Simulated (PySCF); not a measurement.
Gas-phase reaction: GeH₃ + 3 F + 2 Cl ⇌ GeHF₃ + 2 HCl

Energies from PySCF, thermal terms from the rigid-rotor harmonic-oscillator model, ideal gas at 1 bar. † marks an energy on the PBE0/def2-TZVP geometry and frequencies; other levels use their own. MP2 and CCSD(T) freeze the core. 6-31G* has spherical d functions here. Open shells (unrestricted): GeH₃ (multiplicity 2), F (multiplicity 2, electronic degeneracy 6), Cl (multiplicity 2, electronic degeneracy 6); the rest are closed-shell singlets. Spin-orbit splitting is ignored; it lowers the true energy and changes the entropy of F, Cl. Ge: all electrons, no relativistic terms. GeH₃, GeHF₃: computed as isolated molecules; such fragments, hydroxides, amides, oligomers or adducts are transient or little studied in the gas. MP2 isn't extrapolated to the basis-set limit; its ΔH°(298 K) is -1731.9 kJ in def2-SVP and -1855.9 kJ in def2-TZVPP. CCSD(T) isn't extrapolated to the basis-set limit; its ΔH°(298 K) is -1627.1 kJ in def2-SVP and -1736.6 kJ in def2-TZVPP. The harmonic model lacks anharmonicity and excited electronic states, which grow with temperature; levels with a mode under 35 cm⁻¹ are left out.

| level | ΔE electronic, kJ | ΔH°(298 K), kJ | ΔS°(298 K), J/K | ΔG°(600 K), kJ |
|---|---|---|---|---|
| CCSD(T)/def2-SVP† | -1641 | -1627 | -379 | -1398 |
| HF/6-31G* | -1146 | -1130 | -383 | -899 |
| HF/def2-TZVP† | -1223 | -1209 | -379 | -980 |
| MP2/def2-TZVPP† | -1870 | -1856 | -379 | -1627 |
| PBE/def2-SVP | -1819 | -1806 | -377 | -1578 |
| PBE/def2-TZVP† | -1826 | -1812 | -379 | -1582 |
| PBE0/def2-SVP† | -1718 | -1704 | -379 | -1475 |
| PBE0/def2-TZVP | -1744 | -1730 | -379 | -1500 |
| ωB97M-V/def2-TZVP† | -1784 | -1770 | -379 | -1540 |
| ωB97X-V/def2-TZVP† | -1783 | -1769 | -379 | -1540 |
ΔH° is lowest at MP2/def2-TZVPP† and highest at HF/6-31G*. No reference value is set beside these.
